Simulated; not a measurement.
A self-consistent single point of Sb (R-3m, 2 atoms in the cell) with the unnamed code.

Method of the run: PBEsol, harder PAW files (source: dft) made with PBE (plane waves; the unnamed code).

```xyz
2
Lattice="3.9771 -2.1658 0.0000 3.9771 2.1658 0.0000 2.7977 0.0000 3.5610" Properties=species:S:1:pos:R:3 pbc="T T T"
Sb     2.5581     0.0000     0.8472
Sb     8.2414     0.0000     2.7295
```

Reference input (self-consistent single point, DFT, PBEsol, plane waves, PAW files made with PBE): basis.ecutwfc = 420 eV; kpoints.mp_grid.grid = 9 9 9; hamiltonian.xc = pbesol; hamiltonian.pseudopotentials = {kind: paw} (the program's default PAW files); scf.occupations.method = fermi_dirac; scf.occupations.width = 0.1 eV. This run's input differs from it in these lines:

Input for the unnamed code:
```diff
@@ -10,3 +10,3 @@
 basis:
-  ecutwfc: 420.0
+  ecutwfc: 550.0
 kpoints:
@@ -17,4 +17,4 @@
   pseudopotentials:
-    paw: { folder: ./paw }
     kind: paw
+    source: dft
 scf:
```

The program printed (abridged):

```
SCF iter   1: F=—  HF=-18364.148815 eV  |F-HF|=—  |Δ(HF+E_count)|=         —  Δρ=1.48e-2  dr2=1.06e-1  ethr=3.10e-3  ⟨swp⟩=6.0  Hψ=9973  notcnv=0
all-band conjugate gradients solve this SCF's bands
preconditioner: auto → Kerker (q_TF=auto, 2.561 Å⁻¹)
SCF iter   2: F=—  HF=-18364.135027 eV  |F-HF|=—  |Δ(HF+E_count)|=   1.38e-2  Δρ=9.49e-3  dr2=4.47e-2  ethr=2.52e-4  ⟨swp⟩=2.0  Hψ=3227  notcnv=0
SCF iter   3: F=—  HF=-18364.128387 eV  |F-HF|=—  |Δ(HF+E_count)|=   6.64e-3  Δρ=1.53e-3  dr2=1.66e-3  ethr=1.06e-4  ⟨swp⟩=1.0  Hψ=2209  notcnv=0
SCF iter   4: F=—  HF=-18364.128433 eV  |F-HF|=—  |Δ(HF+E_count)|=   4.54e-5  Δρ=5.96e-4  dr2=3.20e-4  ethr=3.96e-6  ⟨swp⟩=2.1  Hψ=3448  notcnv=0
SCF iter   5: F=—  HF=-18364.128516 eV  |F-HF|=—  |Δ(HF+E_count)|=   8.33e-5  Δρ=1.72e-4  dr2=2.78e-5  ethr=7.63e-7  ⟨swp⟩=2.0  Hψ=2635  notcnv=0
SCF iter   6: F=—  HF=-18364.128523 eV  |F-HF|=—  |Δ(HF+E_count)|=   7.20e-6  Δρ=3.56e-5  dr2=8.85e-7  ethr=6.62e-8  ⟨swp⟩=2.0  Hψ=2636  notcnv=0
SCF iter   7: F=-18364.128523 eV  HF=-18364.128523 eV  |F-HF|=1.90e-8  |Δ(HF+E_count)|=   8.90e-8  Δρ=9.78e-6  dr2=5.12e-8  ethr=2.38e-10  ⟨swp⟩=7.1  Hψ=10105  notcnv=0
SCF 1 converged in 7 iterations: F = -18364.128523 eV  dr2 = 5.12e-8
Free energy (F): -18364.128523 eV
Internal energy: -18364.116528 eV  (E = F + TS)
E sigma→0 (E₀):  -18364.122526 eV
Entropy (-TS):   -0.011995 eV (-5.997 meV/atom)
Fermi energy:    11.326663 eV
--- Forces (eV/Å), atoms counted from 1 ---
  atom   1  Sb    -0.14320479    -0.00000000    -0.04742874
  atom   2  Sb     0.14320479     0.00000000     0.04742874
--- Stress (GPa, compression-positive) ---
       -1.721950       0.000000      -0.147598
        0.000000      -1.276298      -0.000000
       -0.147598      -0.000000      -1.325182
  P = ⅓ Tr σ = -1.4411 GPa (-14.411 kbar)
  The stress holds the Pulay correction. Without it, at fixed plane waves, as pw.x and ABINIT print it: P = -1.4429 GPa
```

The run converged in 7 iterations. Against the reference run the pressure hardly changes (-1.45 to -1.44 GPa) and the largest force stays at 0.151 eV/Å.

The starting cell has typed, rounded lattice constants, without a prior relaxation at this level. Its lattice was rescaled by up to half a per cent. One atom was moved a little off its site on purpose. The unnamed code's pressure includes its estimate of the finite-basis (Pulay) stress.
